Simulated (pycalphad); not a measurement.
All values are pycalphad results on the COST 507 light-alloy database (1999) (1 atm), not direct measurements. The data set is of 1999 and partly superseded. Diffusion is slow at the low end, where real alloys seldom reach equilibrium.

Molar enthalpy of Mg-2.417Al-13.4Cu (wt.%) in equilibrium (SER reference):

```
T (°C)  H (kJ/mol)                   phases
------  ----------  -----------------------
777          28.89                   liquid
727          27.19                   liquid
677          25.49                   liquid
627          23.80                   liquid
602          22.98                   liquid
577          20.46             liquid + hcp
527          16.23             hcp + liquid
477          10.33          hcp + LAVES_C15
452           9.58          hcp + LAVES_C15
427           8.83          hcp + LAVES_C15
377           7.37  hcp + LAVES_C15 + CUMG2
327           5.94  hcp + LAVES_C15 + CUMG2
277           4.54  hcp + LAVES_C15 + CUMG2
227           3.16  hcp + LAVES_C15 + CUMG2
177           1.82  hcp + LAVES_C15 + CUMG2
127           0.50  hcp + LAVES_C15 + CUMG2
77           -0.79  hcp + LAVES_C15 + CUMG2
```

Cooling from 602 °C to 477 °C, across the freezing range, releases 12.6 kJ/mol, or 476 J/g. The slope is 33 J/(mol K) in the liquid and 30 J/(mol K) just below the solidus, where it includes any heat of precipitation. Liquidus 591 °C, solidus 484 °C. Changes were sought between steps of 25 K, so a narrower field can be missed.

Database names, with the compositions (at.%) that they take in these runs: LAVES_C15: Cu 45-47 Mg 33 Al 19-22; CUMG2: Mg 67 Cu 33.
